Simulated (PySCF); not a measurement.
Gas-phase reaction: 3 SnH4 + 2 H2 + 4 C3H5 (allyl) = 3 Sn(CH3)4

Method: PySCF energies (xtb for GFN2) plus ideal-gas RRHO corrections (1 bar). † marks an energy on the PBE0/def2-TZVP geometry and frequencies; other levels use their own. MP2 freezes the core. Open shells (unrestricted): C3H5 (allyl) (multiplicity 2); the rest are closed-shell singlets. GFN2 has no spin-polarisation term. B3LYP is the form with VWN-RPA correlation. Sn: scalar-relativistic def2 core potential, no spin-orbit coupling. MP2 isn't extrapolated to the basis-set limit. Warning, spin contamination: C3H5 (allyl) (MP2/def2-TZVPP†).

```json
[
 {"level": "B3LYP/def2-TZVP†", "ΔH°(298 K), kJ": "-1000"},
 {"level": "BLYP/def2-TZVP†", "ΔH°(298 K), kJ": "-934"},
 {"level": "GFN2-xTB", "ΔH°(298 K), kJ": "-742"},
 {"level": "MP2/def2-TZVPP†", "ΔH°(298 K), kJ": "?"},
 {"level": "PBE/def2-TZVP†", "ΔH°(298 K), kJ": "-1095"},
 {"level": "PBE0/def2-SVP†", "ΔH°(298 K), kJ": "-1096"},
 {"level": "PBE0/def2-TZVP", "ΔH°(298 K), kJ": "?"},
 {"level": "r2SCAN/def2-TZVP†", "ΔH°(298 K), kJ": "?"},
 {"level": "ωB97M-V/def2-TZVP†", "ΔH°(298 K), kJ": "?"},
 {"level": "ωB97X-V/def2-TZVP†", "ΔH°(298 K), kJ": "-1183"}
]
```

Task: Fill in the missing entries.

Result: 
- MP2/def2-TZVPP†, ΔH°(298 K), kJ: -1408
- PBE0/def2-TZVP, ΔH°(298 K), kJ: -1132
- r2SCAN/def2-TZVP†, ΔH°(298 K), kJ: -1075
- ωB97M-V/def2-TZVP†, ΔH°(298 K), kJ: -1171
